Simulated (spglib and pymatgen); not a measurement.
## Rb₃Sm(PS₄)₂ in P2₁

```cif
data_P4Rb6S16Sm2
_chemical_formula_sum 'Rb6 Sm2 P4 S16'
_space_group_name_H-M_alt 'P21'
_space_group_IT_number 4
_space_group_name_Hall 'P 2yb'
_cell_length_a 9.89443
_cell_length_b 6.89574
_cell_length_c 11.82388
_cell_angle_alpha 90.000
_cell_angle_beta 90.674
_cell_angle_gamma 90.000
loop_
_atom_site_label
_atom_site_type_symbol
_atom_site_symmetry_multiplicity
_atom_site_Wyckoff_symbol
_atom_site_fract_x
_atom_site_fract_y
_atom_site_fract_z
_atom_site_occupancy
Rb1 Rb 2 a 0.64450 0.30270 0.09670 1
Rb2 Rb 2 a 0.17440 0.80740 0.41450 1
Rb3 Rb 2 a 0.39210 0.30860 0.64950 1
Sm1 Sm 2 a 0.11590 0.28690 0.14710 1
P1 P 2 a 0.37270 0.30860 0.30830 1
P2 P 2 a 0.08500 0.33040 0.84560 1
S1 S 2 a 0.90960 0.06480 0.26150 1
S2 S 2 a 0.26150 0.30590 0.93750 1
S3 S 2 a 0.05350 0.08540 0.75090 1
S4 S 2 a 0.06480 0.89490 0.03970 1
S5 S 2 a 0.20160 0.30510 0.40540 1
S6 S 2 a 0.34730 0.54300 0.20190 1
S7 S 2 a 0.55280 0.31490 0.39080 1
S8 S 2 a 0.35480 0.06390 0.20730 1
```

Q: Decompose the zone-centre vibrations into irreducible representations and say which are IR or Raman active.

A: Point group 2, 28 atoms in the primitive cell, 84 modes. Γ = 42A + 42B. Acoustic: A + 2B. IR active: 41A + 40B. Raman active: 41A + 40B. Silent: none. (Labels as in phonopy's character tables, standard setting.)

Coordinates from mp-17894 of the Materials Project (computed, not measured). Worked out with spglib and pymatgen to 0.01 Å.
